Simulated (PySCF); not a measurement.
Gas-phase reaction: SiH4 + OH = H2SiO + 3 H

Computed with PySCF and rigid-rotor harmonic-oscillator thermochemistry at 1 bar. † marks an energy on the PBE0/def2-TZVP geometry and frequencies; other levels use their own. CCSD(T) freezes the core. 6-31G* has spherical d functions here. Open shells (unrestricted): OH (multiplicity 2, electronic degeneracy 4), H (multiplicity 2); the rest are closed-shell singlets. Spin-orbit splitting is ignored; it lowers the true energy and changes the entropy of OH. H2SiO: computed as isolated molecules; such fragments, hydroxides, amides, oligomers or adducts are transient or little studied in the gas. CCSD(T) isn't extrapolated to the basis-set limit; its ΔH°(298 K) is 497.1 kJ in def2-SVP and 492.7 kJ in def2-TZVPP. The harmonic model lacks anharmonicity and excited electronic states, which grow with temperature; levels with a mode under 35 cm⁻¹ are left out. Warning, large T1 diagnostic: H2SiO (CCSD(T)/def2-TZVPP†).

ΔH° and ΔS° at 298 K: CCSD(T)/def2-TZVPP† 493 kJ, 190 J/K; HF/6-31G* 472 kJ, 190 J/K; HF/def2-TZVP† 467 kJ, 190 J/K.

With the heat capacities included, give log10 K (1 bar) at 600, 1000, 1400, 1600, 2500 K from CCSD(T)/def2-TZVPP†, HF/6-31G*, HF/def2-TZVP†.


```json
[
 {"T (K)": "600", "CCSD(T)/def2-TZVPP†": "-32.6", "HF/6-31G*": "-30.8", "HF/def2-TZVP†": "-30.4"},
 {"T (K)": "1000", "CCSD(T)/def2-TZVPP†": "-15.0", "HF/6-31G*": "-13.9", "HF/def2-TZVP†": "-13.7"},
 {"T (K)": "1400", "CCSD(T)/def2-TZVPP†": "-7.4", "HF/6-31G*": "-6.6", "HF/def2-TZVP†": "-6.4"},
 {"T (K)": "1600", "CCSD(T)/def2-TZVPP†": "-5.0", "HF/6-31G*": "-4.3", "HF/def2-TZVP†": "-4.1"},
 {"T (K)": "2500", "CCSD(T)/def2-TZVPP†": "1.2", "HF/6-31G*": "1.6", "HF/def2-TZVP†": "1.7"}
]
```
